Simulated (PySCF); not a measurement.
Gas-phase reaction: 2 SO3 + N2 = 2 SO2 + 2 NO

Energies from PySCF, thermal terms from the rigid-rotor harmonic-oscillator model, ideal gas at 1 bar. The comparison is the NASA 1993 polynomial table, which mixes measured and estimated data. † marks an energy on the PBE0/def2-TZVP geometry and frequencies; other levels use their own. MP2 freezes the core. 6-31G* has spherical d functions here. Open shells (unrestricted): NO (multiplicity 2); the rest are closed-shell singlets. Spin-orbit splitting is ignored; it lowers the true energy and changes the entropy of NO. B3LYP is the form with VWN-RPA correlation. MP2 isn't extrapolated to the basis-set limit.

Levels: a) ωB97X-V/def2-TZVP†; b) MP2/def2-SVP†; c) B3LYP/def2-TZVP†; d) LDA/def2-TZVP†; e) HF/6-31G*.

**Question.** Order the levels by the distance of their ΔH°(298 K) from the table for this reaction, closest first.

**Answer.** a (-16 kJ), c (-43 kJ), d (+72 kJ), b (-129 kJ), e (-204 kJ)

The table gives 380 kJ. The order holds for this reaction alone, and for the 1993 entries, some of which have been revised since.
